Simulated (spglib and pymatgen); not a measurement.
**SrPt5 in P6/mmm**

```cif
data_Pt5Sr
_chemical_formula_sum 'Sr1 Pt5'
_space_group_name_H-M_alt 'P6/mmm'
_space_group_IT_number 191
_space_group_name_Hall '-P 6 2'
_cell_length_a 5.45320
_cell_length_b 5.45320
_cell_length_c 4.36132
_cell_angle_alpha 90.000
_cell_angle_beta 90.000
_cell_angle_gamma 120.000
loop_
_atom_site_label
_atom_site_type_symbol
_atom_site_symmetry_multiplicity
_atom_site_Wyckoff_symbol
_atom_site_fract_x
_atom_site_fract_y
_atom_site_fract_z
_atom_site_occupancy
Sr1 Sr 1 a 0.00000 0.00000 0.00000 1
Pt1 Pt 3 g 0.50000 0.50000 0.50000 1
Pt2 Pt 2 c 0.33333 0.66667 0.00000 1
```

Question: How many optical modes are there at Γ, of which symmetry, and which show in IR and Raman spectra?

Answer: Point group 6/mmm, 6 atoms in the primitive cell, 18 modes. Γ = B1g + E2g + 3A2u + B1u + B2u + 4E1u + E2u. Acoustic: A2u + E1u. IR active: 2A2u + 3E1u. Raman active: E2g. Silent: B1g + B1u + B2u + E2u. (Labels as in phonopy's character tables, standard setting.)

The structure is the DFT-relaxed one (GGA, GGA+U or r2SCAN) of Materials Project entry mp-570832. (spglib and pymatgen; tolerance 0.01 Å.)
